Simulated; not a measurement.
Subject: the energy change on adding 3 H to slab B from H2 (gas). Reaction: cell B + 3/2 H2 (gas) → cell A. Negative: the products are lower in energy.

Cell A: a slab of GaN (wurtzite, P6₃mc) cut along (0001), 39 atoms, hexagonal cell of 6.44 Å (35.9 Å²), symmetry P3m1 within 0.02 Å, 11.2 Å thick under 16 Å of vacuum, in-plane vectors held at the crystal's; planes from bottom to top: H3 | N4 | Ga4 | N4 | Ga4 | N4 | Ga4 | N4 | Ga4 | H4, its two faces unlike (dipole correction applied); added, foreign or displaced atoms, above the top plane and below the bottom plane: three times H bound to 1 N at 1.03 Å; four times H bound to 1 Ga at 1.55 Å; partly filled levels (a metallic host or states in the gap) with PBE; against B it holds 3 H more, on a cell with four atoms a plane; spin state with PBE: no moments, k-point mesh 4×4×1.
```
CELL_PARAMETERS angstrom
      6.43675     0.00000     0.00000
      3.21837     5.57439     0.00000
      0.00000     0.00000    27.07909
ATOMIC_POSITIONS crystal
  N  0.99982 0.99982 0.33348
  Ga 0.16667 0.16667 0.35706
  N  0.99982 0.50036 0.33348
  Ga 0.18001 0.66000 0.35548
  N  0.50036 0.99982 0.33348
  Ga 0.66000 0.18001 0.35548
  N  0.50000 0.50000 0.33168
  Ga 0.66000 0.66000 0.35548
  N  0.16667 0.16667 0.42847
  Ga 0.99914 0.99914 0.45325
  N  0.16546 0.66727 0.42833
  Ga 0.99914 0.50171 0.45325
  N  0.66727 0.16546 0.42833
  Ga 0.50171 0.99914 0.45325
  N  0.66727 0.66727 0.42833
  Ga 0.50000 0.50000 0.45266
  N  0.00006 0.00006 0.52542
  Ga 0.16667 0.16667 0.55091
  N  0.00006 0.49989 0.52542
  Ga 0.16706 0.66647 0.55085
  N  0.49989 0.00006 0.52542
  Ga 0.66647 0.16706 0.55085
  N  0.50000 0.50000 0.52514
  Ga 0.66647 0.66647 0.55085
  N  0.16667 0.16667 0.62223
  Ga 0.99998 0.99998 0.65109
  N  0.16673 0.66664 0.62217
  Ga 0.99998 0.50004 0.65109
  N  0.66664 0.16673 0.62217
  Ga 0.50004 0.99998 0.65109
  N  0.66664 0.66664 0.62217
  Ga 0.50000 0.50000 0.65116
  H  0.00159 0.00159 0.29560
  H  0.00159 0.49682 0.29560
  H  0.49682 0.00159 0.29560
  H  0.99995 0.99995 0.70847
  H  0.99995 0.50010 0.70847
  H  0.50010 0.99995 0.70847
  H  0.50000 0.50000 0.70852
```

Cell B: a slab of GaN (wurtzite, P6₃mc) cut along (0001), 36 atoms, hexagonal cell of 6.44 Å (35.9 Å²), symmetry Cm within 0.02 Å, 11.2 Å thick under 16 Å of vacuum, in-plane vectors held at the crystal's; planes from bottom to top: H3 | N4 | Ga4 | N4 | Ga4 | N4 | Ga4 | Ga2N4 | Ga2 | H, its two faces unlike (dipole correction applied); added, foreign or displaced atoms, above the top plane and below the bottom plane: Ga bound to 3 N at 2.17–2.21 Å; three times H bound to 1 N at 1.03 Å; H bound to 1 Ga at 1.56 Å; spin state with PBE: run without spin, k-point mesh 4×4×1.
```yaml
crystal:
  lattice:
    - [6.43675, 0.00000, 0.00000]
    - [3.21837, 5.57439, 0.00000]
    - [0.00000, 0.00000, 27.07909]
  atoms:
    - { symbol: N, position: [0.00004, 0.00004, 0.33442] }
    - { symbol: Ga, position: [0.16696, 0.16696, 0.35781] }
    - { symbol: N, position: [0.99976, 0.50055, 0.33438] }
    - { symbol: Ga, position: [0.18099, 0.65953, 0.35601] }
    - { symbol: N, position: [0.50055, 0.99976, 0.33438] }
    - { symbol: Ga, position: [0.65953, 0.18099, 0.35601] }
    - { symbol: N, position: [0.50026, 0.50026, 0.33214] }
    - { symbol: Ga, position: [0.65973, 0.65973, 0.35621] }
    - { symbol: N, position: [0.16700, 0.16700, 0.42945] }
    - { symbol: Ga, position: [0.99891, 0.99891, 0.45334] }
    - { symbol: N, position: [0.16521, 0.66710, 0.42912] }
    - { symbol: Ga, position: [0.99922, 0.50229, 0.45391] }
    - { symbol: N, position: [0.66710, 0.16521, 0.42912] }
    - { symbol: Ga, position: [0.50229, 0.99922, 0.45391] }
    - { symbol: N, position: [0.66750, 0.66750, 0.42942] }
    - { symbol: Ga, position: [0.49976, 0.49976, 0.45289] }
    - { symbol: N, position: [0.00007, 0.00007, 0.52568] }
    - { symbol: Ga, position: [0.16481, 0.16481, 0.54892] }
    - { symbol: N, position: [0.00038, 0.50030, 0.52698] }
    - { symbol: Ga, position: [0.17002, 0.66928, 0.55160] }
    - { symbol: N, position: [0.50030, 0.00038, 0.52698] }
    - { symbol: Ga, position: [0.66928, 0.17002, 0.55160] }
    - { symbol: N, position: [0.49952, 0.49952, 0.52563] }
    - { symbol: Ga, position: [0.66378, 0.66378, 0.55024] }
    - { symbol: N, position: [0.16488, 0.16488, 0.62398] }
    - { symbol: Ga, position: [0.99640, 0.99640, 0.65241] }
    - { symbol: N, position: [0.16773, 0.67020, 0.62386] }
    - { symbol: Ga, position: [0.00026, 0.50450, 0.63538] }
    - { symbol: N, position: [0.67020, 0.16773, 0.62386] }
    - { symbol: Ga, position: [0.50450, 0.00026, 0.63538] }
    - { symbol: N, position: [0.66297, 0.66297, 0.62480] }
    - { symbol: Ga, position: [0.49361, 0.49361, 0.66726] }
    - { symbol: H, position: [0.00204, 0.00204, 0.29653] }
    - { symbol: H, position: [0.00121, 0.49674, 0.29649] }
    - { symbol: H, position: [0.49674, 0.00121, 0.29649] }
    - { symbol: H, position: [0.00317, 0.00317, 0.71001] }
```

Reference: an isolated H2 molecule (singlet) in a box of 11 × 11 × 13 Å.

All numbers come from an electronic-structure code, plane waves with PAW, the program's default PAW set, cutoff 420 eV, 500 eV for r2SCAN. The structures are at rest with PBE, within the held lattices; other levels are single points on them. Neutral cells; Fermi-Dirac smearing of at most 0.05 eV in the solids, energies taken to zero width. The lattices are those relaxed with PBE, so at other levels the solids can be strained, which adds to the spread. Larger cells are relaxed from a start prepared with the learned potential CHGNet, on a coarser mesh till forces fall under 0.03 eV/Å, which some starts already meet. A dispersion term (D3(BJ), or D4 for r2SCAN) was computed beside these levels and is taken off wherever the name lacks it. Nuclei at rest; no vibrational terms. Cells are local rest points, mostly with their start's symmetry. Values are for these cell sizes. Cell B has symmetry Cm within 0.02 Å and got no random move, so less symmetric positions, which may lie lower, weren't tried.

Task: Give the value at the level PBE.

Result: -0.62 eV, for cell B + 3/2 H2 (gas) → cell A.

Task: How does the value move with the functional?

Result: 
| Level | value (eV) | less PBE |
|---|---|---|
| r2SCAN | -0.85 | -0.23 |

The levels shown span 0.23 eV, from r2SCAN (-0.85) to PBE (-0.62).
